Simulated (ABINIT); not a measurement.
# Tellurium (P3_121, 3 atoms a cell): one start, several treatments of the self-energy

How much does the gap of Tellurium (P3_121, 3 atoms a cell) depend on the approximation to the self-energy?

Program: ABINIT 10.8.3. Level of theory: PBE and many-body steps on it, plane waves. Results are calculated unless marked as measured.

This is a report of a sequence of runs, with most program output left out.

The database entry behind the starting cell differs from later determinations by our own check (inner coordinate of an old entry), so it need not match the best structure at ambient conditions.

**1. The structure**

The structure is trigonal, space group P3_121 (No. 152). The conventional cell has a = 4.454 Å, b = 4.454 Å, c = 5.924 Å, α = 90.00°, β = 90.00°, γ = 120.00°. Te has 2 Te at 2.86 Å nearest.

The cell and positions come from the Crystallography Open Database and are kept as given unless a step says otherwise. Spin-orbit coupling is left out unless a step names it.

**2. Empty states on the mesh, 3×3×2 mesh, 265 bands**

This step: ABINIT 10.8.3; DFT, PBE, plane waves, norm-conserving pseudopotentials.

The sums over transitions need many empty states on a uniform mesh; this step solves for them.

File run.abi:

```
acell 3*1.0 Angstrom
rprim 
  4.454000000025 -0.000000000006 0.000000000000
  -2.227000000008 3.857277148481 0.000000000000
  0.000000000000 0.000000000000 5.924000000000
ntypat 1
znucl 52
natom 3
typat 1 1 1
xred 
  0.269000000000 0.000000000000 0.333333333333
  0.000000000000 0.269000000000 0.666666666667
  0.731000000000 0.731000000000 -0.000000000000
pp_dirpath "pseudos"
pseudos "Te.upf"
ecut 34
ngkpt 3 3 2
nshiftk 1
shiftk 0 0 0
kptopt 1
chksymbreak 0
iscf -2
irdden 1
istwfk *1
nband 265
nbdbuf 24
tolwfr 1e-09
nstep 60
prtvol 0
indata_prefix "in"
outdata_prefix "out"
tmpdata_prefix "tmp"
```

Command:

```console
OMP_NUM_THREADS=1 mpirun -n 4 abinit run.abi > log
```

Wall time 2.1 min (4 MPI ranks of Arm Neoverse V2, shared host); peak memory 0.52 GiB.

This step gave:

```yaml
gap: 0.1739 eV
k_of_the_valence_top: 0.3333, 0.3333, 0.5
k_of_the_conduction_bottom: 0.3333, 0.3333, 0.5
least_direct_gap: 0.1739 eV
k_points_computed: 6
lowest_point_of_the_top_converged_band_above_the_valence_top: 85.6495 eV
```

On this mesh the gap is 0.174 eV.

The density comes from a self-consistent run that is not shown.

**3. Screening, 3×3×2 mesh, 241 bands, screening to 152.4 eV**

The RPA dielectric matrix is built and inverted for each q.

This step: RPA screening on PBE, plane waves, norm-conserving pseudopotentials.

run.abi: that of step 2 with these lines changed.

```diff
@@ -21,10 +21,11 @@
 chksymbreak 0
-iscf -2
-irdden 1
 istwfk *1
-nband 265
-nbdbuf 24
-tolwfr 1e-09
-nstep 60
-prtvol 0
+occopt 1
+irdwfk 1
+optdriver 3
+nband 241
+ecuteps 5.6
+inclvkb 2
+awtr 1
+symchi 1
 indata_prefix "in"
```

Wall time 88 s (4 MPI ranks); peak memory 1.5 GiB; 5.8 min of CPU time.

This step gave:

* ε∞ with local fields, on this mesh, along the program's q direction: 1659
* the same without local fields: 2099
* plasma frequency: 25.50 eV
* plane waves in the screening matrix: 449

Local fields lower ε∞ by 21 %. The value itself is an artefact of the mesh, where one narrow direct gap carries too much weight.

**4. G0W0, Godby-Needs plasmon pole**

The self-energy is evaluated for the states that the input lists, and the levels follow from it, in one-shot runs by the linearised quasiparticle equation.

This step: G0W0 on PBE, plane waves, norm-conserving pseudopotentials.

run.abi: that of step 3 with these lines changed.

```diff
@@ -24,8 +24,17 @@
 irdwfk 1
-optdriver 3
+optdriver 4
 nband 241
+gwcalctyp 0
+ecutsigx 34
+symsigma 1
+nkptgw 2
+kptgw 
+  0.3333333333 0.3333333333 0.5000000000
+  0.0000000000 0.0000000000 0.0000000000
+bdgw 
+  23 27
+  22 26
 ecuteps 5.6
-inclvkb 2
-awtr 1
-symchi 1
+irdscr 1
+ppmodel 1
 indata_prefix "in"
```

The job ended after 35 s (4 MPI ranks; peak memory 1.5 GiB; 2.4 min of CPU time).

Numbers from this step:

```
G0W0 gap on the points computed              : 0.4970 eV
starting gap on the mesh                     : 0.1739 eV
k of the valence top                         : 0.3333, 0.3333, 0.5
k of the conduction bottom                   : 0.3333, 0.3333, 0.5
Z at the valence top                         : 0.784
Z at the conduction bottom                   : 0.786
least direct G0W0 gap on the computed points : 0.4970 eV
```

The gap on the mesh goes from 0.17 eV to 0.50 eV, a correction of +0.32 eV.

**5. G0W0, Hybertsen-Louie plasmon pole**

run.abi: that of step 4 with these lines changed.

```diff
@@ -38,3 +38,3 @@
 irdscr 1
-ppmodel 1
+ppmodel 2
 indata_prefix "in"
```

Wall time 34 s (4 MPI ranks); peak memory 1.4 GiB.

This step gave:

- G0W0 gap on the points computed: 0.4680 eV
- starting gap on the mesh: 0.1739 eV
- k of the valence top: 0.3333, 0.3333, 0.5
- k of the conduction bottom: 0.3333, 0.3333, 0.5
- Z at the valence top: 0.835
- Z at the conduction bottom: 0.836
- least direct G0W0 gap on the computed points: 0.4680 eV

Against G0W0 in ABINIT (3×3×2 mesh, 241 bands, screening to 152.4 eV, Godby-Needs plasmon pole), the gap moves by −0.029 eV.

**6. G0W0, von der Linden-Horsch plasmon pole**

run.abi: that of step 5 with these lines changed.

```diff
@@ -38,3 +38,3 @@
 irdscr 1
-ppmodel 2
+ppmodel 3
 indata_prefix "in"
```

Run time: 14 s. Hardware: 4 MPI ranks; peak memory 1.4 GiB; 57 s of CPU time.

Numbers from this step:

| Property | Result |
| --- | --- |
| G0W0 gap on the points computed | 0.5090 eV |
| starting gap on the mesh | 0.1739 eV |
| k of the valence top | 0.3333, 0.3333, 0.5 |
| k of the conduction bottom | 0.3333, 0.3333, 0.5 |
| least direct G0W0 gap on the computed points | 0.5090 eV |

Against G0W0 in ABINIT (3×3×2 mesh, 241 bands, screening to 152.4 eV, Godby-Needs plasmon pole), the gap moves by +0.012 eV.

**7. G0W0, Engel-Farid plasmon pole**

run.abi: that of step 6 with these lines changed.

```diff
@@ -38,3 +38,3 @@
 irdscr 1
-ppmodel 3
+ppmodel 4
 indata_prefix "in"
```

Wall time 14 s (4 MPI ranks); peak memory 1.4 GiB.

Numbers from this step:

| Quantity | Value |
| --- | --- |
| G0W0 gap on the points computed | 0.4830 eV |
| starting gap on the mesh | 0.1739 eV |
| k of the valence top | 0.3333, 0.3333, 0.5 |
| k of the conduction bottom | 0.3333, 0.3333, 0.5 |
| least direct G0W0 gap on the computed points | 0.4830 eV |

Against G0W0 in ABINIT (3×3×2 mesh, 241 bands, screening to 152.4 eV, Godby-Needs plasmon pole), the gap moves by −0.014 eV.

**8. One-shot SEX**

This step: one-shot SEX on PBE, plane waves, norm-conserving pseudopotentials.

run.abi: that of step 7 with these lines changed.

```diff
@@ -26,3 +26,3 @@
 nband 241
-gwcalctyp 0
+gwcalctyp 6
 ecutsigx 34
@@ -38,3 +38,2 @@
 irdscr 1
-ppmodel 4
 indata_prefix "in"
```

It took 2.6 s on 4 MPI ranks; peak memory 0.25 GiB; 10 s of CPU time.

This step gave:

- quasiparticle gap on the points computed: 0.3300 eV
- starting gap on the mesh: 0.1739 eV
- k of the valence top: 0.3333, 0.3333, 0.5
- k of the conduction bottom: 0.3333, 0.3333, 0.5
- least direct quasiparticle gap on the computed points: 0.3300 eV

Against G0W0 in ABINIT (3×3×2 mesh, 241 bands, screening to 152.4 eV, Godby-Needs plasmon pole), the gap moves by −0.167 eV.

**9. One-shot COHSEX**

This step: one-shot COHSEX on PBE, plane waves, norm-conserving pseudopotentials.

run.abi: that of step 8 with these lines changed.

```diff
@@ -26,3 +26,3 @@
 nband 241
-gwcalctyp 6
+gwcalctyp 7
 ecutsigx 34
```

Wall time 2.7 s (4 MPI ranks); peak memory 0.25 GiB; 10 s of CPU time.

Numbers from this step:

* quasiparticle gap on the points computed: 0.5960 eV
* starting gap on the mesh: 0.1739 eV
* k of the valence top: 0.3333, 0.3333, 0.5
* k of the conduction bottom: 0.3333, 0.3333, 0.5
* least direct quasiparticle gap on the computed points: 0.5960 eV

Against G0W0 in ABINIT (3×3×2 mesh, 241 bands, screening to 152.4 eV, Godby-Needs plasmon pole), the gap moves by +0.099 eV.

**10. One-shot Hartree-Fock**

This step: one-shot Hartree-Fock on PBE, plane waves, norm-conserving pseudopotentials.

run.abi: that of step 9 with these lines changed.

```diff
@@ -25,4 +25,4 @@
 optdriver 4
-nband 241
-gwcalctyp 7
+nband 28
+gwcalctyp 5
 ecutsigx 34
@@ -36,4 +36,4 @@
   22 26
-ecuteps 5.6
-irdscr 1
+ixc_sigma 40
+fftgw 31
 indata_prefix "in"
```

Elapsed: 2.2 s, on 4 MPI ranks; peak memory 0.18 GiB; 8.5 s of CPU time.

Numbers from this step:

```
quasiparticle gap on the points computed              : 4.810 eV
starting gap on the mesh                              : 0.1739 eV
k of the valence top                                  : 0.3333, 0.3333, 0.5
k of the conduction bottom                            : 0.3333, 0.3333, 0.5
least direct quasiparticle gap on the computed points : 4.810 eV
```

Against G0W0 in ABINIT (3×3×2 mesh, 241 bands, screening to 152.4 eV, Godby-Needs plasmon pole), the gap moves by +4.313 eV.

**11. Side by side**

Times are wall times on 4 MPI ranks of Arm Neoverse V2, shared host, good to a factor of about two. A run's time includes the screening step that it read.

```
                                     run   mesh  bands  screening cutoff (eV)  DFT gap (eV)  gap on the mesh (eV)  direct (eV)  ε∞ used     time
          G0W0, Godby-Needs plasmon pole  3×3×2    241                  152.4         0.174                 0.497        0.497  1658.51  2.1 min
      G0W0, Hybertsen-Louie plasmon pole  3×3×2    241                  152.4         0.174                 0.468        0.468  1658.51    2 min
G0W0, von der Linden-Horsch plasmon pole  3×3×2    241                  152.4         0.174                 0.509        0.509  1658.51  1.7 min
          G0W0, Engel-Farid plasmon pole  3×3×2    241                  152.4         0.174                 0.483        0.483  1658.51  1.7 min
                            one-shot SEX  3×3×2    241                  152.4         0.174                 0.330        0.330  1658.51     90 s
                         one-shot COHSEX  3×3×2    241                  152.4         0.174                 0.596        0.596  1658.51     90 s
                   one-shot Hartree-Fock  3×3×2      -                      -         0.174                 4.810        4.810        -    2.2 s
```

**12. Results**

- G0W0, Godby-Needs plasmon pole: 0.497 eV
- G0W0, Hybertsen-Louie plasmon pole: 0.468 eV
- G0W0, von der Linden-Horsch plasmon pole: 0.509 eV
- G0W0, Engel-Farid plasmon pole: 0.483 eV
- one-shot SEX: 0.330 eV
- one-shot COHSEX: 0.596 eV
- one-shot Hartree-Fock: 4.810 eV
- known limits: not at the basis limit; model gap, bands may invert with spin-orbit coupling; exchange with frozen shells missing; screening runs away on this mesh; no spin-orbit coupling; coarse k mesh

G0W0, Hybertsen-Louie plasmon pole: −0.029 eV against G0W0, Godby-Needs plasmon pole. G0W0, von der Linden-Horsch plasmon pole: +0.012 eV against G0W0, Godby-Needs plasmon pole. G0W0, Engel-Farid plasmon pole: −0.014 eV against G0W0, Godby-Needs plasmon pole. One-shot SEX: −0.167 eV against G0W0, Godby-Needs plasmon pole. One-shot COHSEX: +0.099 eV against G0W0, Godby-Needs plasmon pole. One-shot Hartree-Fock: +4.313 eV against G0W0, Godby-Needs plasmon pole. Bare exchange alone opens the gap to 4.81 eV; against G0W0, correlation takes back 4.31 eV. Static COHSEX lies above G0W0: it lacks the factor Z and overstates the Coulomb hole of the filled states. Bands and cutoff are finite, so the gap is not at the basis limit. The miss can reach some tenths of an eV and take either sign; the mesh is an error of its own. In the G0W0 runs levels were corrected at 2 k points alone, so a gap called «on the mesh» is the least over those, and an edge elsewhere would be missed. The 3×3×2 mesh is coarse for this cell, which bears on the long-range parts of exchange and screening. With atoms this heavy and so narrow a gap, spin-orbit coupling can invert the bands. These scalar-relativistic gaps are then model values, not to be set against experiment, and a spin-orbit change taken from DFT can't simply be added. The norm-conserving file of at least one element keeps a d shell over frozen s and p shells of the same row. Exchange with those shells is missing from the self-energy, an error of 0.3 to 0.9 eV in cases checked, whose sign depends on which edge lies on those atoms. For the PBE start: On this mesh the RPA ε∞ passes 90, more than nearly any semiconductor shows; a coarse mesh does this where one point with a narrow direct gap carries much weight. The screening is then too strong, and the G0W0 gap should not be taken as the material's.

[Paths, hosts, dates, memory and timing lines, banners, echoed tables and standing remarks are left out of the program output.]

[Logs are printed without paths, hosts, clocks, repeated set-up lines and the standing remarks that a program may print on its own settings, such as how far it seeks lower states.]

[Runs of the session that timed out or met a known fault of the program may be left out.]

[Hosts, paths, dates, database ids (printed as entryN), source tags and the programs' standing remarks are cut or masked in the printed files.]

[G0W0 gaps are taken among the corrected bands and points alone; a level outside them can change the order at an edge.]

[Where the unnamed code stands beside ABINIT at settings called matched, ABINIT's density can come from a denser mesh and the files from another edition; pairs whose starting gaps differed by over 0.03 eV were left out, so agreement reads better than it is.]
